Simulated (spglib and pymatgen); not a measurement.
A powder of NaV3(PbO3)4 is hexagonal.

Simulated powder pattern, Cu Kα, λ = 1.54184 Å (kinematic, ideal powder, no thermal factors, no anomalous dispersion; the 18 strongest lines at most, above 1 %, up to 2θ = 90°):

```csv
2θ (°),I/Imax (%)
15.55,23
19.93,19
21.02,36
23.30,11
24.01,20
26.04,16
26.47,23
29.12,100
29.71,49
30.09,34
40.50,22
42.79,20
44.04,12
45.53,32
46.06,30
47.63,28
58.61,14
59.05,15
```

Problem. What lattice and cell parameters give these lines?

Solution. Centring P, a = b = 10.2883 Å, c = 7.4129 Å, α = β = 90.00°, γ = 120.00°. Lines: 15.55° (1 0 -1 1), 19.93° (2 0 -2 0), 21.02° (1 1 -2 1), 23.30° (2 0 -2 1), 24.01° (0002), 26.04° (1 0 -1 2), 26.47° (2 1 -3 0)+(1 2 -3 0), 29.12° (2 1 -3 1)+(1 2 -3 1), 29.71° (1 1 -2 2), 30.09° (3 0 -3 0), 40.50° (1 1 -2 3)+(4 0 -4 0), 42.79° (2 2 -4 2), 44.04° (3 1 -4 2)+(1 3 -4 2), 45.53° (1 2 -3 3)+(2 1 -3 3), 46.06° (2 3 -5 1)+(3 2 -5 1), 47.63° (4 0 -4 2), 58.61° (3 2 -5 3)+(2 3 -5 3), 59.05° (5 1 -6 1)+(1 5 -6 1). The structure behind the pattern has space group P6₃ (No. 173); the lines alone need not fix it.

Coordinates from mp-1221016 of the Materials Project (computed, not measured). Analysis: spglib and pymatgen, 0.01 Å.
